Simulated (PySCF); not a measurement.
Sn(H)2(Cl)(OEt) (C₂H₇ClOSn), SMILES CC[O][SnH2][Cl].

Geometry optimised at B3LYP-D3(BJ)/def2-SVP. The def2 effective core potentials stand for the cores of Sn; spin–orbit coupling is left out. Other conformers were not sampled.

All values below come from PySCF with TDDFT-PBE0/def2-SVPD.

Vertical excitations. Gas-phase values at a fixed geometry.

Computed excitation energies, oscillator strengths and character:
```json
[
 {"state": "S1", "energy (eV)": "5.36", "λ (nm)": "232", "f": "0.013", "main pairs": "HOMO→LUMO 88 %"},
 {"state": "S2", "energy (eV)": "5.96", "λ (nm)": "208", "f": "0.006", "main pairs": "HOMO→LUMO+1 63 %, HOMO−1→LUMO 28 %"},
 {"state": "S3", "energy (eV)": "6.14", "λ (nm)": "202", "f": "0.040", "main pairs": "HOMO−1→LUMO 49 %, HOMO→LUMO+1 21 %, HOMO−2→LUMO 11 %, HOMO−3→LUMO 8 %"},
 {"state": "S4", "energy (eV)": "6.23", "λ (nm)": "199", "f": "0.038", "main pairs": "HOMO−2→LUMO 84 %"},
 {"state": "S5", "energy (eV)": "6.50", "λ (nm)": "191", "f": "0.013", "main pairs": "HOMO−3→LUMO 60 %, HOMO→LUMO+2 25 %"},
 {"state": "S6", "energy (eV)": "6.63", "λ (nm)": "187", "f": "0.001", "main pairs": "HOMO→LUMO+2 40 %, HOMO−3→LUMO 26 %, HOMO−1→LUMO+1 25 %, HOMO−1→LUMO 7 %"},
 {"state": "S7", "energy (eV)": "6.81", "λ (nm)": "182", "f": "0.121", "main pairs": "HOMO−1→LUMO+1 60 %, HOMO→LUMO+2 29 %"},
 {"state": "S8", "energy (eV)": "7.12", "λ (nm)": "174", "f": "0.012", "main pairs": "HOMO−2→LUMO+1 89 %"},
 {"state": "S9", "energy (eV)": "7.19", "λ (nm)": "172", "f": "0.007", "main pairs": "HOMO−1→LUMO+2 92 %"},
 {"state": "S10", "energy (eV)": "7.47", "λ (nm)": "166", "f": "0.004", "main pairs": "HOMO−3→LUMO+1 84 %"},
 {"state": "T1", "energy (eV)": "4.96", "λ (nm)": "250", "f": "0", "main pairs": "HOMO→LUMO 75 %, HOMO→LUMO+1 19 %"},
 {"state": "T2", "energy (eV)": "5.42", "λ (nm)": "229", "f": "0", "main pairs": "HOMO−1→LUMO 78 %"},
 {"state": "T3", "energy (eV)": "5.65", "λ (nm)": "220", "f": "0", "main pairs": "HOMO−2→LUMO 78 %, HOMO→LUMO+1 12 %"},
 {"state": "T4", "energy (eV)": "5.75", "λ (nm)": "216", "f": "0", "main pairs": "HOMO→LUMO+1 61 %, HOMO→LUMO 19 %, HOMO−2→LUMO 12 %"}
]
```
Triplets are in the Tamm–Dancoff approximation, which puts them higher than full response would, so one can lie above its singlet here.
